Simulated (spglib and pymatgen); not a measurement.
## Ho(BC)$_{2}$: a form to analyse

Ho(BC)₂: tetragonal, a = 5.3233 Å, b = 5.3233 Å, c = 3.5422 Å, α = 90.00°, β = 90.00°, γ = 90.00°.

Compute d for (001) and (3 -2 0) and their interplanar angle.

d(001) = 3.542 Å, d(3 -2 0) = 1.476 Å, angle between normals 90.0°; both lie in the zone [230].

Give the spacings of the planes (1 -1 2) and (1 -2 2) and the angle between them.

d(1 -1 2) = 1.603 Å, d(1 -2 2) = 1.421 Å, angle between normals 14.7°; both lie in the zone [2 0 -1].

Give the spacings of the planes (121) and (1 -1 2) and the angle between them.

d(121) = 1.976 Å, d(1 -1 2) = 1.603 Å, angle between normals 66.9°; both lie in the zone [5 -1 -3].

Structure: Materials Project mp-20410, relaxed with DFT. By spglib and pymatgen, symprec 0.01 Å.
